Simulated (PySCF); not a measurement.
Ligand exchange on a metal centre used in film growth or etching (Nb F-OH). Gas-phase values, no solvent. One relaxed conformer stands for each flexible species; it need not be the lowest. In the def2 sets, heavy atoms carry core potentials. All members: neutral, multiplicity 1. Level: B3LYP-D3(BJ)/def2-TZVP // r2SCAN-D4/def2-SVP (PySCF), beside PBE-D3(BJ)/def2-TZVP // r2SCAN-D4/def2-SVP (PySCF) at the same geometries. B3LYP has the VWN-RPA correlation part, as in Gaussian. 

```csv
species,"HOMO–LUMO gap, PBE (eV)","HOMO–LUMO gap, B3LYP-D3(BJ) (eV)"
[Nb(OH)5],4.51,6.45
[Nb(F)(OH)4],4.92,6.93
[Nb(F)2(OH)3],5.00,withheld
[Nb(F)3(OH)2],5.22,7.20
[Nb(F)4(OH)],5.64,7.85
[Nb(F)5],6.01,8.20
```

Question: Fit y = a + b·x, y being the HOMO–LUMO gap at the first level, to the 5 complete rows by least squares, with x = the PBE value in eV. Give a, b and the rms residual, and predict the withheld value.

Answer: Means of the 5 rows: x̄ = 5.26, ȳ = 7.326 eV. Σ(x − x̄)² = 1.3866 and Σ(x − x̄)(y − ȳ) = 1.6513, so b = 1.191 and a = ȳ − b·x̄ = 1.061 eV. The rms residual is 0.049 eV. At x = 5 the line gives 7.02 eV. The run for [Nb(F)2(OH)3] gave 7.01 eV, so the line is off by 0.01 eV, within twice the rms residual.

Codes: PySCF.
